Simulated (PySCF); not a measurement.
Gas-phase reaction: Ga2O + 3 H2 → 2 GaH3 + O

Computed with PySCF and rigid-rotor harmonic-oscillator thermochemistry at 1 bar. † marks an energy on the PBE0/def2-TZVP geometry and frequencies. Open shells (unrestricted): O (multiplicity 3); the rest are closed-shell singlets. Spin-orbit splitting is ignored; it lowers the true energy and changes the entropy of O. B3LYP is the form with VWN-RPA correlation. Ga: all electrons, no relativistic terms. GaH3: computed as isolated molecules; such fragments, hydroxides, amides, oligomers or adducts are transient or little studied in the gas.

```json
[
 {"level": "B3LYP/def2-TZVP†", "ΔH°(298 K), kJ": "?"},
 {"level": "PBE/def2-TZVP†", "ΔH°(298 K), kJ": "?"},
 {"level": "PBE0/def2-QZVP†", "ΔH°(298 K), kJ": "?"},
 {"level": "r2SCAN/def2-TZVP†", "ΔH°(298 K), kJ": "598"},
 {"level": "LDA/def2-TZVP†", "ΔH°(298 K), kJ": "685"},
 {"level": "ωB97M-V/def2-TZVP†", "ΔH°(298 K), kJ": "607"}
]
```

Task: What belongs in the gaps?

Result: 
- B3LYP/def2-TZVP†, ΔH°(298 K), kJ: 630
- PBE/def2-TZVP†, ΔH°(298 K), kJ: 649
- PBE0/def2-QZVP†, ΔH°(298 K), kJ: 578
